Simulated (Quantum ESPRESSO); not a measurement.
Field gradients of KRb2InCl6 from PBE PAW (JTH datasets; density from pw.x of a modified build of Quantum ESPRESSO, gradients reconstructed from it by a script), 25 Ha, k-mesh 4×4×4 through Γ:

```
CELL_PARAMETERS angstrom
      0.00000     5.53118     5.53118
      5.53118     0.00000     5.53118
      5.53118     5.53118     0.00000
ATOMIC_POSITIONS crystal
  K  0.50000 0.50000 0.50000
  Rb 0.75000 0.75000 0.75000
  Rb 0.25000 0.25000 0.25000
  In 0.00000 0.00000 0.00000
  Cl 0.77020 0.22980 0.22980
  Cl 0.22980 0.77020 0.77020
  Cl 0.22980 0.77020 0.22980
  Cl 0.77020 0.22980 0.77020
  Cl 0.22980 0.22980 0.77020
  Cl 0.77020 0.77020 0.22980
```
Geometry: a computed entry of the Materials Project; it was not checked against measured cells. It is KRb2InCl6 in Fm-3m; whether this form has been observed was not checked. Stability against distortions was not tested.

Vzz is the sum of three terms, each taken along its main axis: the smooth valence density, the ions (nucleus and frozen core) with the augmentation charges of all other spheres, and the all-electron minus smooth density in the atom's own sphere. The split hangs on the datasets.  Cores are frozen. Against all-electron runs on small test molecules, this scheme's |Vzz| missed by −3 to −9 % on Cl.

```tsv
site	smooth valence density	ions and other spheres	own sphere	Vzz (a.u.)
Cl (atoms 5, 6, 7, 8, 9, 10)	-0.128	0.213	…	…
```

Q: Fill in the missing entries.

A: 
- Cl (atoms 5, 6, 7, 8, 9, 10), own sphere: 1.070
- Cl (atoms 5, 6, 7, 8, 9, 10), Vzz (a.u.): 1.155
